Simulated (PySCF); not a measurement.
Gas-phase reaction: B3O3H3 + 3 O ⇌ (HBO2)3

Computed with PySCF (xtb for GFN2) and rigid-rotor harmonic-oscillator thermochemistry at 1 bar. 'Table' is the NASA 1993 thermochemical table (part measured, part estimated). After a fit of one offset per element over all species, the range-separated, M06-2X, PBE0/def2-QZVP and CCSD(T)/def2-TZVPP enthalpies, where run, lie to one side of the table for B3O3H3 (+31 kJ/mol): a fault of the table's entry, another state or a shared error of the levels is possible; this was not checked at source. † marks an energy on the PBE0/def2-TZVP geometry and frequencies; other levels use their own. CCSD(T) freezes the core. Open shells (unrestricted): O (multiplicity 3); the rest are closed-shell singlets. GFN2 has no spin-polarisation term. Spin-orbit splitting is ignored; it lowers the true energy and changes the entropy of O. CCSD(T) isn't extrapolated to the basis-set limit. The table's entry may be an old estimate for B3O3H3, (HBO2)3 (not checked at source).

CCSD(T)/def2-SVP† gives ΔH°(298 K) = -1712.0 kJ.

Q: What does GFN2-xTB give, and where does the table lie?

A: GFN2-xTB: -2668.0 kJ. Table: -1801.8 kJ.
